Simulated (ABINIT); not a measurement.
A self-consistent single point of KMgF3 (P1, 5 atoms in the cell) with ABINIT.

Level of theory: PBE, PAW (JTH v2.0 PBE PAW) (plane waves; ABINIT 10.0.3).

The change in words: atoms moved at random. Reference geometry:
```
KMgF3
1.0
    3.99000     0.00000     0.00000
    0.00000     3.99000     0.00000
    0.00000     0.00000     3.99000
K Mg F
1 1 3
Direct
  0.00000   0.00000   0.00000
  0.50000   0.50000   0.50000
  0.50000   0.00000   0.50000
  0.00000   0.50000   0.50000
  0.50000   0.50000   0.00000
```

Reference input (self-consistent single point, DFT, PBE, plane waves, PAW (JTH v2.0 PBE PAW)): pseudos = [K.GGA_PBE-JTH.xml, Mg.GGA_PBE-JTH.xml, F.GGA_PBE-JTH.xml]; ecut = 48 Ry; pawecutdg = 96 Ry; pawxcdev = 0; occopt = 3; tsmear = 0.05 eV; ngkpt = 4 4 4; nshiftk = 1; shiftk = 0 0 0; potentials = JTH v2.0 PBE PAW; nband = 27; kptopt = 1. This run's input differs from it in these lines:

```diff
@@ -13,7 +13,7 @@
 xcart
-         0.0000000000    0.0000000000    0.0000000000
-         1.9950000000    1.9950000000    1.9950000000
-         1.9950000000    0.0000000000    1.9950000000
-         0.0000000000    1.9950000000    1.9950000000
-         1.9950000000    1.9950000000    0.0000000000
+         3.9897805500    0.0190761900    0.0602330400
+         1.9979605800    1.9937351700    1.9985989800
+         2.0143874100    3.9281869200    1.9894738500
+         0.0163191000    2.0100343200    1.9570072200
+         1.9565563500    2.0239674000    3.9696869100
       Angstrom
```

Log, with long lists cut:

```
--- !BeginCycle
solver: {iscf: 17, nstep: 80, nline: 4, wfoptalg: 10, }
tolerances: {tolvrs: 1.00E-10, }
...

     iter   Etot(hartree)      deltaE(h)  residm     nres2
 ETOT  1  -164.39390441486    -1.644E+02 2.190E+00 2.639E+01
 ETOT  2  -165.62738277618    -1.233E+00 2.142E-02 1.114E+01
 ETOT  3  -165.61539999311     1.198E-02 2.267E-02 1.907E+00
 ETOT  4  -165.61367912659     1.721E-03 8.303E-03 3.487E-01
 ETOT  5  -165.61364009564     3.903E-05 1.845E-03 3.124E-02
   [... 7 lines left out ...]
 ETOT 13  -165.61363286565     1.461E-10 1.929E-04 2.057E-08
 ETOT 14  -165.61363286563     2.626E-11 1.434E-04 1.493E-09
 ETOT 15  -165.61363286563    -1.023E-12 1.430E-04 1.717E-10
 ETOT 16  -165.61363286563     1.080E-12 6.855E-05 4.356E-11
 At SCF step   16       nres2   =  4.36E-11 < tolvrs=  1.00E-10 =>converged.

 Cartesian components of stress tensor (hartree/bohr^3)
  sigma(1 1)= -1.19717481E-04  sigma(3 2)=  1.16877210E-07
  sigma(2 2)= -1.34699825E-04  sigma(3 1)=  1.79690303E-06
  sigma(3 3)= -1.24390795E-04  sigma(2 1)= -1.32843015E-06

 ----iterations are completed or convergence reached----

 reduced coordinates (array xred) for    5 atoms
       0.999945000000      0.004781000000      0.015096000000
       0.500742000000      0.499683000000      0.500902000000
       0.504859000000      0.984508000000      0.498615000000
       0.004090000000      0.503768000000      0.490478000000
       0.490365000000      0.507260000000      0.994909000000
 cartesian forces (eV/Angstrom) at end:
    1     -0.00119364087108    -0.05729722036945    -0.17142700753064
   [... lines left out ...]
 Fermi (or HOMO) energy (eV) =   5.94602   Average Vxc (eV)=  -9.51191
   [... lines left out ...]
'-kT*entropy'       :  3.13598230883194E-15
total_energy        : -1.65613632900992E+02
total_energy_eV     : -4.50657613731801E+03
...

-Cartesian components of stress tensor (GPa)         [Pressure=  3.7150E+00 GPa]
- sigma(1 1)= -3.52220931E+00  sigma(3 2)=  3.43864565E-03
- sigma(2 2)= -3.96300501E+00  sigma(3 1)=  5.28667035E-02
- sigma(3 3)= -3.65970291E+00  sigma(2 1)= -3.90837578E-02

 Calculation completed.
```

The run converged in 16 iterations. Against the reference run the free energy goes up by 8.4 meV/atom, the pressure goes from 3.39 to 3.71 GPa, the largest force goes from 0.000 to 0.812 eV/Å and the gap on the mesh goes from 7.292 to 7.271 eV.

The starting cell has typed, rounded lattice constants, without a prior relaxation at this level. For this run, on top of that: atoms moved at random. With a pressure of about 4 GPa the cell is away from its equilibrium volume at this level.

Cost on one core of a shared machine: roughly 90 s.
